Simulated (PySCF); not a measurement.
Gas-phase reaction: GaH3.NH3 + 2 GaCl + 2 N ⇌ Cl2 + 3 GaNH2

Computed with PySCF (xtb for GFN2) and rigid-rotor harmonic-oscillator thermochemistry at 1 bar. † marks an energy on the PBE0/def2-TZVP geometry and frequencies; other levels use their own. MP2 freezes the core. 6-31G* has spherical d functions here. Open shells (unrestricted): N (multiplicity 4); the rest are closed-shell singlets. GFN2 has no spin-polarisation term. B3LYP is the form with VWN-RPA correlation. Ga: all electrons, no relativistic terms. Adducts (GaH3.NH3) have no counterpoise correction, and HF, PBE, BLYP, B3LYP and PBE0 lack dispersion. GaH3.NH3, GaNH2: computed as isolated molecules; such fragments, hydroxides, amides, oligomers or adducts are transient or little studied in the gas. MP2 isn't extrapolated to the basis-set limit; its ΔH°(298 K) is -384.6 kJ in def2-SVP and -502.2 kJ in def2-TZVPP. The harmonic model lacks anharmonicity and excited electronic states, which grow with temperature; levels with a mode under 35 cm⁻¹ are left out. Soft modes under 120 cm⁻¹ make the harmonic entropy rough for GaH3.NH3.

| level | ΔE electronic, kJ | ΔH°(298 K), kJ | ΔS°(298 K), J/K | ΔG°(1200 K), kJ |
|---|---|---|---|---|
| B3LYP/def2-TZVP† | -572 | -548 | -94 | -425 |
| BLYP/def2-TZVP† | -631 | -607 | -94 | -484 |
| GFN2-xTB | -1286 | -1259 | -93 | -1136 |
| HF/6-31G* | 100 | 128 | -100 | 259 |
| M06-2X/def2-TZVP† | -559 | -535 | -94 | -412 |
| MP2/def2-SVP† | -409 | -385 | -94 | -262 |
| PBE/def2-SVP | -609 | -587 | -91 | -468 |
| PBE/def2-TZVP† | -650 | -625 | -94 | -502 |
| LDA/def2-TZVP† | -784 | -760 | -94 | -637 |
| ωB97M-V/def2-TZVP† | -557 | -532 | -94 | -409 |
ΔH° is lowest at GFN2-xTB and highest at HF/6-31G*. No reference value is set beside these.
